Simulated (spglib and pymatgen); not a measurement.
```cif
data_As16Nb28
_chemical_formula_sum 'Nb28 As16'
_space_group_name_H-M_alt 'C2/m'
_space_group_IT_number 12
_space_group_name_Hall '-C 2y'
_cell_length_a 15.56624
_cell_length_b 3.55164
_cell_length_c 14.30092
_cell_angle_alpha 90.000
_cell_angle_beta 104.827
_cell_angle_gamma 90.000
loop_
_atom_site_label
_atom_site_type_symbol
_atom_site_symmetry_multiplicity
_atom_site_Wyckoff_symbol
_atom_site_fract_x
_atom_site_fract_y
_atom_site_fract_z
_atom_site_occupancy
Nb1 Nb 2 a 0.00000 0.00000 0.00000 1
Nb2 Nb 2 d 0.00000 0.50000 0.50000 1
Nb3 Nb 4 i 0.06900 0.50000 0.17430 1
Nb4 Nb 4 i 0.19620 0.00000 0.31010 1
Nb5 Nb 4 i 0.28910 0.50000 0.20030 1
Nb6 Nb 4 i 0.33620 0.00000 0.02860 1
Nb7 Nb 4 i 0.00290 0.00000 0.66280 1
Nb8 Nb 4 i 0.17680 0.00000 0.54170 1
As1 As 4 i 0.17300 0.00000 0.11090 1
As2 As 4 i 0.37320 0.00000 0.60210 1
As3 As 4 i 0.37040 0.00000 0.33490 1
As4 As 4 i 0.06400 0.00000 0.84880 1
```

Q: Which lines does a powder of this crystal give with neutron radiation (λ = 1.5401 Å)?

A: Simulated powder pattern, neutron, λ = 1.5401 Å (kinematic, ideal powder, no thermal factors, coherent scattering alone; the 30 strongest lines at most, above 1 %, up to 2θ = 90°):

```
2θ (°)  I/Imax (%)                  hkl
------  ----------  -------------------
32.45           20                (311)
33.98           53             (-3 1 3)
35.60           66             (-1 1 4)
35.76           24                (600)
37.83           92                (114)
38.42           37             (-5 1 1)
38.54           34             (-6 0 4)
38.79           63             (-5 1 2)
39.04           85                (313)
39.05           33                (006)
39.19           76                (510)
39.62           26                (404)
40.28           28             (-4 0 6)
41.63           45             (-3 1 5)
51.40          100                (020)
66.04           28             (-6 2 4)
66.39           28                (026)
66.79           22                (424)
66.94           21                (318)
67.25           25             (-4 2 6)
75.46           21             (1 1 10)
80.63           20                (823)
81.21           18             (-2 2 9)
81.48           23             (-8 2 7)
82.92           48  (-7 1 11)+(-10 2 1)
85.97           23            (-3 1 12)
87.84           27      (134)+(-14 0 4)
88.44           19             (-5 3 2)
88.59           26                (333)
88.69           23                (530)
```

Structure: Materials Project mp-1191483, relaxed with DFT. Worked out with spglib and pymatgen to 0.01 Å.
